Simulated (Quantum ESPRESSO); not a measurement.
# Al2Se2, 2 layers, AA' stacking, stepped through the field along the normal, part 2 of 4

Aim: how the results for Al2Se2, 2 layers, AA' stacking change with the field along the normal.

Quantum ESPRESSO 7.5; plane-wave DFT, PBE, GBRV ultrasoft pseudopotentials.

So far. Step 2 (Variable-cell relaxation of the reference):  The last row is no step: it is a fresh SCF in the final cell with a new plane-wave basis, +0 meV from the row before.

### Step 3. SCF with pw.x, 0 V/Å

The self-consistent run of this member.

Level of this step: plane-wave DFT, PBE, GBRV ultrasoft pseudopotentials (Quantum ESPRESSO 7.5).

File m0.scf.in:

```
&control
  prefix = 'm0.scf'
  outdir = './out'
  pseudo_dir = './pseudo'
  calculation = 'scf'
  tprnfor = .true.
  tefield = .true.
  dipfield = .true.
/
&system
  ibrav = 0
  nat = 8
  ntyp = 2
  ecutwfc = 40
  ecutrho = 200
  occupations = 'smearing'
  smearing = 'fd'
  degauss = 0.002
  edir = 3
  emaxpos = 0.97
  eopreg = 0.04
  eamp = 0.0
  nbnd = 24
/
&electrons
  conv_thr = 1e-09
  mixing_beta = 0.4
  electron_maxstep = 120
  mixing_mode = 'plain'
/
ATOMIC_SPECIES
  Se  78.9710  se_pbe_v1.uspp.F.UPF
  Al  26.9815  al_pbe_v1.uspp.F.UPF
CELL_PARAMETERS angstrom
  3.73551650400000 0.00000000000000 0.00000000000000
  -1.86775825200000 3.23505218900000 0.00000000000000
  0.00000000000000 0.00000000000000 29.28082950400000
ATOMIC_POSITIONS crystal
  Se  0.333333333300 0.666666666700 0.276100432300
  Al  0.000000000000 0.000000000000 0.316213659100
  Al  0.000000000000 0.000000000000 0.403675231100
  Se  0.333333333300 0.666666666700 0.443715793200
  Se  0.000000000000 0.000000000000 0.556284206800
  Al  0.333333333300 0.666666666700 0.596324768900
  Al  0.333333333300 0.666666666700 0.683786340900
  Se  0.000000000000 0.000000000000 0.723899567700
K_POINTS automatic
  6 6 1 0 0 0
```

Command:

```console
$ OMP_NUM_THREADS=1 mpirun -n 4 pw.x -nk 2 -in m0.scf.in > m0.scf.out
```

The log of the run:

```text
[banner, memory and clock lines left out]
Program PWSCF v.7.5 starts
[citation notice left out]

[...]
bravais-lattice index     =            0
     lattice parameter (alat)  =       7.0591  a.u.
     unit-cell volume          =    2387.8769 (a.u.)^3
     number of atoms/cell      =            8
     number of atomic types    =            2
     number of electrons       =        36.00
     number of Kohn-Sham states=           24
     kinetic-energy cutoff     =      40.0000  Ry
     charge density cutoff     =     200.0000  Ry
     scf convergence threshold =      1.0E-09
     mixing beta               =       0.4000
     number of iterations used =            8  plain     mixing
     Exchange-correlation= SLA  PW   PBE  PBE
                           (   1   4   3   4   0   0   0)

[...]
PseudoPot. # 1 for Se read from file:
     ./pseudo/se_pbe_v1.uspp.F.UPF
     Pseudo is Ultrasoft + core correction, Zval =  6.0
     Generated by new atomic code, or converted to UPF format
     Using radial grid of  877 points,  6 beta functions with:
                l(1) =   0
                l(2) =   0
                l(3) =   1
                l(4) =   1
                l(5) =   2
                l(6) =   2
     Q(r) pseudized with  8 coefficients,  rinner =    1.300   1.300   1.300
                                                       1.300   1.300

     PseudoPot. # 2 for Al read from file:
     ./pseudo/al_pbe_v1.uspp.F.UPF
     Pseudo is Ultrasoft + core correction, Zval =  3.0
     Generated by new atomic code, or converted to UPF format
     Using radial grid of  893 points,  3 beta functions with:
                l(1) =   0
                l(2) =   1
                l(3) =   2
     Q(r) pseudized with  8 coefficients,  rinner =    0.900   0.900   0.900
                                                       0.900   0.900

     atomic species   valence    mass     pseudopotential
     Se                6.00    78.97100     Se( 1.00)
     Al                3.00    26.98150     Al( 1.00)

     No symmetry found

[...]
number of k points=    20  Fermi-Dirac smearing, width (Ry)=  0.0020
[...]
Dense  grid:   113949 G-vectors     FFT dimensions: (  32,  32, 250)

     Smooth grid:    81673 G-vectors     FFT dimensions: (  30,  30, 225)

     Initial potential from superposition of free atoms

     starting charge      35.9899, renormalised to      36.0000

     negative rho (up, down):  2.120E-04 0.000E+00

     Adding external electric field

     Computed dipole along edir(3) :
        Dipole               -0.0000 Ry au,         -0.0000 Debye
        Dipole field         -0.0000 Ry au,

        Potential amp.        0.0000 Ry
        Total length         53.1194 bohr

     Starting wfcs are   32 randomized atomic wfcs

     per-process dynamical memory:    63.7 Mb

     Self-consistent Calculation

     iteration #  1     ecut=    40.00 Ry     beta= 0.40
     Davidson diagonalization with overlap
     ethr =  1.00E-02,  avg # of iterations =  2.6

     Threshold (ethr) on eigenvalues was too large:
     Diagonalizing with lowered threshold

     Davidson diagonalization with overlap
     ethr =  5.17E-04,  avg # of iterations =  2.0

     negative rho (up, down):  2.812E-04 0.000E+00

     Adding external electric field

     Computed dipole along edir(3) :
        Dipole                0.0005 Ry au,          0.0013 Debye
        Dipole field          0.0000 Ry au,

        Potential amp.       -0.0003 Ry
        Total length         53.1194 bohr

     total energy              =    -201.64686002 Ry
     estimated scf accuracy    <       0.18839731 Ry

     iteration #  2     ecut=    40.00 Ry     beta= 0.40
[...]
negative rho (up, down):  3.354E-04 0.000E+00

[...]
Dipole               -0.0009 Ry au,         -0.0022 Debye
[...]
total energy              =    -201.65184511 Ry
     estimated scf accuracy    <       0.04406729 Ry

     iteration #  3     ecut=    40.00 Ry     beta= 0.40
[...]
negative rho (up, down):  3.655E-04 0.000E+00

[...]
Dipole                0.0011 Ry au,          0.0027 Debye
[...]
total energy              =    -201.65474616 Ry
     estimated scf accuracy    <       0.01271206 Ry

     iteration #  4     ecut=    40.00 Ry     beta= 0.40
[...]
negative rho (up, down):  3.825E-04 0.000E+00

[...]
Dipole               -0.0026 Ry au,         -0.0065 Debye
[...]
total energy              =    -201.65587444 Ry
     estimated scf accuracy    <       0.00170942 Ry

     iteration #  5     ecut=    40.00 Ry     beta= 0.40
[...]
c_bands:  1 eigenvalues not converged
     c_bands:  1 eigenvalues not converged
     c_bands:  1 eigenvalues not converged
     c_bands:  1 eigenvalues not converged
[...]
negative rho (up, down):  3.919E-04 0.000E+00

[...]
Dipole                0.0003 Ry au,          0.0008 Debye
[...]
total energy              =    -201.65597083 Ry
     estimated scf accuracy    <       0.00258364 Ry

     iteration #  6     ecut=    40.00 Ry     beta= 0.40
[...]
negative rho (up, down):  3.984E-04 0.000E+00

[...]
Dipole               -0.0014 Ry au,         -0.0036 Debye
[...]
total energy              =    -201.65626434 Ry
     estimated scf accuracy    <       0.00004374 Ry

[...]
iteration # 10     ecut=    40.00 Ry     beta= 0.40
[...]
negative rho (up, down):  4.055E-04 0.000E+00

[...]
Dipole                0.0000 Ry au,          0.0000 Debye
[...]
total energy              =    -201.65632544 Ry
     estimated scf accuracy    <       0.00000004 Ry

     iteration # 11     ecut=    40.00 Ry     beta= 0.40
[...]
negative rho (up, down):  4.060E-04 0.000E+00

[...]
Dipole               -0.0000 Ry au,         -0.0000 Debye
[...]
total energy              =    -201.65632548 Ry
     estimated scf accuracy    <          6.6E-09 Ry

     iteration # 12     ecut=    40.00 Ry     beta= 0.40
[...]
negative rho (up, down):  4.063E-04 0.000E+00

[...]
Dipole               -0.0000 Ry au,         -0.0000 Debye
[...]
total energy              =    -201.65632549 Ry
     estimated scf accuracy    <          1.5E-09 Ry

     iteration # 13     ecut=    40.00 Ry     beta= 0.40
[...]
negative rho (up, down):  4.067E-04 0.000E+00

[...]
Dipole                0.0000 Ry au,          0.0000 Debye
[...]
End of self-consistent calculation

          k = 0.0000 0.0000 0.0000 ( 10185 PWs)   bands (ev):

   -13.5832 -13.4628 -13.4234 -13.3537  -5.7414  -5.5244  -3.7348  -3.1712
    -1.0928  -1.0928  -1.0226  -1.0226  -0.9816  -0.9816  -0.9510  -0.9510
    -0.8067  -0.1166   2.5215   2.8903   3.2668   3.3380   4.7605   4.7893

          k = 0.0000 0.1925 0.0000 ( 10168 PWs)   bands (ev):

   -13.3636 -13.2483 -13.2126 -13.1489  -5.5143  -5.3551  -3.5912  -3.3169
    -2.6197  -2.4736  -2.4075  -2.1595  -1.4662  -1.3808  -1.3292  -1.2827
    -0.5261  -0.0902   3.3148   3.4203   3.5889   3.7832   4.8095   4.8818

[...]
the Fermi energy is     0.6986 ev

!    total energy              =    -201.65632549 Ry
     estimated scf accuracy    <          1.6E-10 Ry
     smearing contrib. (-TS)   =      -0.00000000 Ry
     internal energy E=F+TS    =    -201.65632549 Ry

     The total energy is F=E-TS. E is the sum of the following terms:
     one-electron contribution =    -694.79231955 Ry
     hartree contribution      =     357.51631763 Ry
     xc contribution           =    -135.96038436 Ry
     ewald contribution        =     271.58006079 Ry
     electric field correction =       0.00000000 Ry

     convergence has been achieved in  13 iterations

     negative rho (up, down):  4.067E-04 0.000E+00

     Forces acting on atoms (cartesian axes, Ry/au):

     atom    1 type  1   force =    -0.00000002   -0.00000001   -0.00316154
     atom    2 type  2   force =     0.00000001    0.00000002   -0.00239287
     atom    3 type  2   force =    -0.00000000    0.00000001    0.00055534
     atom    4 type  1   force =    -0.00000001    0.00000000   -0.00026106
     atom    5 type  1   force =     0.00000003   -0.00000002    0.00026289
     atom    6 type  2   force =    -0.00000001   -0.00000000   -0.00055808
     atom    7 type  2   force =     0.00000000    0.00000000    0.00239578
     atom    8 type  1   force =    -0.00000001    0.00000001    0.00315954

     Total force =     0.005675     Total SCF correction =     0.000015

[...]
```

Wall time 44 s (4 MPI ranks of Arm Neoverse V1, shared host); peak memory 0.69 GiB.

Read from the output:

```
free energy                          : -2743.6741 eV
Fermi energy                         : 0.6986 eV
dipole along the normal              : 0 e·Å
valence top, on the run's zero       : -0.09022 eV
conduction bottom, on the run's zero : 1.562 eV
gap by band count                    : 1.652 eV
```

### Step 4. Potential by pp.x, 0 V/Å

plot_num = 11 writes the bare and Hartree potential, from which vacuum levels or, in a crystal, the mean potential are read.

File m0.pot.in:

```
&inputpp
  prefix = 'm0.scf'
  outdir = './out'
  filplot = 'm0.pot.dat'
  plot_num = 11
/
```

Command:

```console
$ OMP_NUM_THREADS=1 mpirun -n 4 pp.x -in m0.pot.in > m0.pot.out
```

The log of the run:

```text
[banner, memory and clock lines left out]
Program POST-PROC v.7.5 starts

          URL

     ./out/m0.scf.save/

     IMPORTANT: XC functional enforced from input :
     Exchange-correlation= PBE
                           (   1   4   3   4   0   0   0)
     Any further DFT definition will be discarded
     Please, verify this is what you really want

     negative rho (up, down):  4.067E-04 0.000E+00

     Adding external electric field

     Computed dipole along edir(3) :
        Dipole                0.0000 Ry au,          0.0000 Debye
        Dipole field          0.0000 Ry au,

        Potential amp.       -0.0000 Ry
        Total length         53.1194 bohr

     Calling punch_plot, plot_num =  11

     Adding external electric field

     Computed dipole along edir(3) :
        Dipole                0.0000 Ry au,          0.0000 Debye
        Dipole field          0.0000 Ry au,

        Potential amp.       -0.0000 Ry
        Total length         53.1194 bohr

     Writing data to file  m0.pot.dat
     Message from routine chdens:
     namelist plot not found or invalid, exiting
```

Elapsed: 1 s, on 4 MPI ranks; peak memory 0.12 GiB.

Read from the output:

- slope of the potential above: 5.53e-5 eV/Å
- upper vacuum line continued to the top atoms, over the valence top: 5.613 eV
- slope of the potential below: -3.32e-5 eV/Å
- lower vacuum line continued to the bottom atoms, over the valence top: 5.613 eV
- vacuum level at the upper face over the valence top of the mesh: 5.613 eV
- vacuum level at the lower face over the valence top of the mesh: 5.614 eV

Electrostatic potential energy of an electron, with the sawtooth; zero at the highest filled level of the SCF mesh. The potential energy, planar mean by z:

```csv
z (Å),"potential energy, planar mean (eV)"
0,5.61
1,5.61
2,5.61
3,5.61
4,5.61
5,5.61
6,5.52
7,3.83
8,-11.7
9,-7.22
10,0.153
11,0.925
12,-7.37
13,-12.4
14,3.31
15,4.53
16,-8.68
17,-7.18
18,-2.20
19,2.24
20,-7.18
21,-11.9
22,1.57
23,5.40
24,5.60
25,5.61
26,5.61
27,5.61
28,5.61
29,5.61
```

[end of part 2 of 4]

[Logs are printed without paths, hosts, clocks, repeated set-up lines and the standing remarks that a program may print on its own settings, such as how far it seeks lower states.]

[Hosts, paths, dates, database ids (printed as entryN), source tags and the programs' standing remarks are cut or masked in the printed files.]

[Maps of the electrostatic potential energy from the unnamed code leave out the sawtooth potential of an applied field or a dipole correction, so their vacuum need not be flat; planar profiles and work functions include it.]
